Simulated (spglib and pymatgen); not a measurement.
## Fe$_{2}$Re$_{3}$ in P4₁32

```cif
data_Fe8Re12
_chemical_formula_sum 'Fe8 Re12'
_space_group_name_H-M_alt 'P4132'
_space_group_IT_number 213
_space_group_name_Hall 'P 4bd 2ab 3'
_cell_length_a 6.43021
_cell_length_b 6.43021
_cell_length_c 6.43021
_cell_angle_alpha 90.000
_cell_angle_beta 90.000
_cell_angle_gamma 90.000
loop_
_atom_site_label
_atom_site_type_symbol
_atom_site_symmetry_multiplicity
_atom_site_Wyckoff_symbol
_atom_site_fract_x
_atom_site_fract_y
_atom_site_fract_z
_atom_site_occupancy
Fe1 Fe 8 c 0.18937 0.18937 0.18937 1
Re1 Re 12 d 0.05105 0.12500 0.80105 1
```

Task: Do the factor-group analysis of the Γ-point phonons.

Result: Point group 432, 20 atoms in the primitive cell, 60 modes. Γ = 2A1 + 3A2 + 5E + 8T1 + 7T2. Acoustic: T1. IR active: 7T1. Raman active: 2A1 + 5E + 7T2. Silent: 3A2. (Labels as in phonopy's character tables, standard setting.)

Structure: Materials Project mp-639789, relaxed with DFT. (spglib and pymatgen; tolerance 0.01 Å.)
